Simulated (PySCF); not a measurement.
Gas-phase reaction: SnH2 + 3 F2 ⇌ SnF4 + 2 HF

Energies from PySCF, thermal terms from the rigid-rotor harmonic-oscillator model, ideal gas at 1 bar. † marks an energy on the PBE0/def2-TZVP geometry and frequencies. CCSD(T) freezes the core. All species are closed-shell singlets. Sn: scalar-relativistic def2 core potential, no spin-orbit coupling. SnH2: computed as isolated molecules; such fragments, hydroxides, amides, oligomers or adducts are transient or little studied in the gas. CCSD(T) isn't extrapolated to the basis-set limit; its ΔH°(298 K) is -1741.4 kJ in def2-SVP and -1829.3 kJ in def2-TZVPP. The harmonic model lacks anharmonicity and excited electronic states, which grow with temperature; levels with a mode under 35 cm⁻¹ are left out.

```json
[
 {"level": "BLYP/def2-TZVP†", "ΔE electronic, kJ": "-1727", "ΔH°(298 K), kJ": "-1701", "ΔS°(298 K), J/K": "-164", "ΔG°(800 K), kJ": "-1575"},
 {"level": "CCSD(T)/def2-SVP†", "ΔE electronic, kJ": "-1767", "ΔH°(298 K), kJ": "-1741", "ΔS°(298 K), J/K": "-164", "ΔG°(800 K), kJ": "-1615"},
 {"level": "CCSD(T)/def2-TZVPP†", "ΔE electronic, kJ": "-1855", "ΔH°(298 K), kJ": "-1829", "ΔS°(298 K), J/K": "-164", "ΔG°(800 K), kJ": "-1703"},
 {"level": "PBE/def2-TZVP†", "ΔE electronic, kJ": "-1750", "ΔH°(298 K), kJ": "-1724", "ΔS°(298 K), J/K": "-164", "ΔG°(800 K), kJ": "-1598"},
 {"level": "PBE0/def2-SVP†", "ΔE electronic, kJ": "-1725", "ΔH°(298 K), kJ": "-1699", "ΔS°(298 K), J/K": "-164", "ΔG°(800 K), kJ": "-1573"}
]
```
ΔH° is lowest at CCSD(T)/def2-TZVPP† and highest at PBE0/def2-SVP†. No reference value is set beside these.
